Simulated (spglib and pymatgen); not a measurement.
## Nd(CuGe)2 in I4/mmm

Space group I4/mmm (No. 139); a = b = 4.137 Å, c = 10.166 Å, α = β = γ = 90.00°

```csv
atom,site,symmetry,x,y,z
Nd,2a,4/mmm,0.0000,0.0000,0.0000
Cu,4d,-4m2,0.0000,0.5000,0.2500
Ge,4e,4mm,0.0000,0.0000,0.3765
```

List all atoms of the conventional cell.

10 atoms, in fractional coordinates:

| atom | x | y | z |
|---|---|---|---|
| Nd | 0.0000 | 0.0000 | 0.0000 |
| Nd | 0.5000 | 0.5000 | 0.5000 |
| Cu | 0.0000 | 0.5000 | 0.2500 |
| Cu | 0.0000 | 0.5000 | 0.7500 |
| Cu | 0.5000 | 0.0000 | 0.2500 |
| Cu | 0.5000 | 0.0000 | 0.7500 |
| Ge | 0.0000 | 0.0000 | 0.3765 |
| Ge | 0.0000 | 0.0000 | 0.6235 |
| Ge | 0.5000 | 0.5000 | 0.1235 |
| Ge | 0.5000 | 0.5000 | 0.8765 |

The structure is the DFT-relaxed one (GGA, GGA+U or r2SCAN) of Materials Project entry mp-3177. By spglib and pymatgen, symprec 0.01 Å.
